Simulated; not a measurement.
# The potential step between two gates: Al2Te2 bilayer, AB

Two oppositely charged gates put a neutral stack in a displacement field D. The voltage between them is D/ε₀ times an electrical distance, shorter than the real one because the stack screens.

How it was computed: unnamed code, plane waves with PAW datasets (the program's set soft_2), PBE-D3(BJ); isolated slab, charged sheets 5 Å from the outer atoms behind model barriers, atoms held. Voltages count from the uncharged case.

| run | D/ε₀ (V/nm) | step in an electron's potential, upper less lower gate (eV) |
| --- | --- | --- |
| run 1 | −1.810 | −1.634 |
| run 2 | 0.000 | 0.000 |
| run 3 | 0.905 | 0.817 |
| run 4 | 1.810 | 1.634 |
| run 5 | 2.714 | 2.451 |
| run 6 | 3.619 | ? |

**Question.** What value belongs in the row marked “?”, and how far can the other rows tell?

A least-squares line through the 5 rows shown has slope 0.9029 and intercept 0.0001; no row lies more than 0.001 eV off it. The size of the slope, 0.903 nm, is the electrical distance; the sheets are 2.365 nm apart, and screening reaches beyond the outer atoms. At 3.619 it gives 0.9029 × 3.619 + 0.0001 = 3.268 eV, beyond the rows fitted. Rounding and scatter of the rows alone allow about ±0.001 eV there.

The run itself gives 3.266 eV: a miss of −0.002 eV, or 0.1 % of the value. Screening stays linear to within 1 % over this range.

Caveats: The gates are model sheets, not atoms. Spin-orbit coupling is left out, which changes the bands of elements this heavy.

Measured cost of this study's runs, whether or not they are used above (PBE-D3(BJ), AlTe, 8 atoms, cutoff 420 eV), all on 4 threads of Arm Neoverse V1, shared host:

| run | k-mesh | runs | wall time |
| --- | --- | --- | --- |
| cell relaxation | 12×12×1 | 1 | 3.4 min |
| SCF, bands and DOS | 24×24×1 | 3 | 2.4 to 2.7 min each |
| SCF and bands | 24×24×1 | 3 | 2.5 to 2.6 min each |
